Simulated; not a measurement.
Molecule: Be3 (charge 0, singlet). 
Geometry from a B3LYP-D3(BJ)/def2-TZVP optimisation:
```xyz
3

Be    -1.0880    -0.6418     0.0047
Be     1.0997    -0.6209     0.0289
Be    -0.0117     1.2627    -0.0336
```
Charge 0, spin multiplicity 1.

Wanted: vertical electron affinity (to the doublet state of charge -1; a negative value means that the extra electron is unbound and the number depends on the basis; each state is the SCF solution reached for its spin; the molecule has degenerate orbitals, so one determinant may break the symmetry; the UHF <S^2> is 2.17 for the doublet (pure: 0.75); for the doublet the Hartree-Fock reference is unstable and T1 is 0.144; for the singlet the Hartree-Fock reference is unstable and T1 is 0.039), in eV. Valence correlation only, unless marked. Open shells are spin-unrestricted. No spin-orbit coupling. No relativistic terms. Anions need diffuse functions: def2-D sets add few.  The program attaches cautions to a run behind CCSD/def2-SVPD: large difference.

```csv
level,program,vertical electron affinity (eV)
SVWN5/def2-TZVPD,unnamed code,1.59
PBE/def2-TZVPD,unnamed code,1.54
wB97M-V/def2-TZVPD,unnamed code,1.15
wB97X/def2-TZVPD,unnamed code,1.28
RI-MP2/def2-TZVPPD,unnamed code,0.74
CCSD/def2-SVPD,unnamed code,1.15
```
